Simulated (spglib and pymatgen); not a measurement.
Space group Fm-3m (No. 225); a = b = c = 8.318 Å, α = β = γ = 90.00°

```tsv
atom	site	symmetry	x	y	z
Ba	8c	-43m	0.2500	0.2500	0.2500
Mn	4a	m-3m	0.0000	0.0000	0.0000
Mo	4b	m-3m	0.5000	0.5000	0.5000
O	24e	4m.m	0.0000	0.0000	0.2646
```

Q: Expand the sites to the full conventional cell.

A: 40 atoms, in fractional coordinates:

```
atom       x       y       z
----  ------  ------  ------
Ba    0.2500  0.2500  0.2500
Ba    0.2500  0.2500  0.7500
Ba    0.2500  0.7500  0.2500
Ba    0.2500  0.7500  0.7500
Ba    0.7500  0.2500  0.2500
Ba    0.7500  0.2500  0.7500
Ba    0.7500  0.7500  0.2500
Ba    0.7500  0.7500  0.7500
Mn    0.0000  0.0000  0.0000
Mn    0.0000  0.5000  0.5000
Mn    0.5000  0.0000  0.5000
Mn    0.5000  0.5000  0.0000
Mo    0.0000  0.0000  0.5000
Mo    0.0000  0.5000  0.0000
Mo    0.5000  0.0000  0.0000
Mo    0.5000  0.5000  0.5000
O     0.0000  0.0000  0.2646
O     0.0000  0.0000  0.7354
O     0.0000  0.2354  0.5000
O     0.0000  0.2646  0.0000
O     0.0000  0.5000  0.2354
O     0.0000  0.5000  0.7646
O     0.0000  0.7354  0.0000
O     0.0000  0.7646  0.5000
O     0.2354  0.0000  0.5000
O     0.2354  0.5000  0.0000
O     0.2646  0.0000  0.0000
O     0.2646  0.5000  0.5000
O     0.5000  0.0000  0.2354
O     0.5000  0.0000  0.7646
O     0.5000  0.2354  0.0000
O     0.5000  0.2646  0.5000
O     0.5000  0.5000  0.2646
O     0.5000  0.5000  0.7354
O     0.5000  0.7354  0.5000
O     0.5000  0.7646  0.0000
O     0.7354  0.0000  0.0000
O     0.7354  0.5000  0.5000
O     0.7646  0.0000  0.5000
O     0.7646  0.5000  0.0000
```

The structure is the DFT-relaxed one (GGA, GGA+U or r2SCAN) of Materials Project entry mp-20399. By spglib and pymatgen, symprec 0.01 Å.
